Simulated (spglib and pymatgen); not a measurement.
```yaml
crystal:
  lattice:
    - [5.75467, 0.00000, 0.00000]
    - [-2.87733, 4.98369, 0.00000]
    - [0.00000, 0.00000, 12.26665]
  atoms:
    - { symbol: Ta, position: [0.00000, 0.00000, 0.00000] }
    - { symbol: Ta, position: [0.00000, 0.00000, 0.50000] }
    - { symbol: Ta, position: [0.66667, 0.33333, 0.49691] }
    - { symbol: Ta, position: [0.33333, 0.66667, 0.99691] }
    - { symbol: Ta, position: [0.66667, 0.33333, 0.00309] }
    - { symbol: Ta, position: [0.33333, 0.66667, 0.50309] }
    - { symbol: Cr, position: [0.66667, 0.33333, 0.75000] }
    - { symbol: Cr, position: [0.33333, 0.66667, 0.25000] }
    - { symbol: S, position: [0.33326, 0.00147, 0.87182] }
    - { symbol: S, position: [0.33179, 0.33326, 0.37182] }
    - { symbol: S, position: [0.99853, 0.33179, 0.87182] }
    - { symbol: S, position: [0.66674, 0.99853, 0.37182] }
    - { symbol: S, position: [0.66821, 0.66674, 0.87182] }
    - { symbol: S, position: [0.00147, 0.66821, 0.37182] }
    - { symbol: S, position: [0.99853, 0.66674, 0.62818] }
    - { symbol: S, position: [0.66674, 0.66821, 0.12818] }
    - { symbol: S, position: [0.66821, 0.00147, 0.62818] }
    - { symbol: S, position: [0.00147, 0.33326, 0.12818] }
    - { symbol: S, position: [0.33326, 0.33179, 0.62818] }
    - { symbol: S, position: [0.33179, 0.99853, 0.12818] }
```

**Question.** Compute the reciprocal basis b1, b2, b3 (a_i·b_j = 2π δ_ij).

**Answer.** rows in 1/Å:
```
1.0918  0.6304  0.0000
0.0000  1.2607  0.0000
0.0000  0.0000  0.5122
```

Zone volume 0.7051 Å⁻³.

**Question.** Reduce the Γ-centred 6×6×2 Monkhorst–Pack mesh by symmetry and time reversal: how many points are left?

**Answer.** 14 of 72.

The structure is the DFT-relaxed one (GGA, GGA+U or r2SCAN) of Materials Project entry mp-1189011. (spglib and pymatgen; tolerance 0.01 Å.)
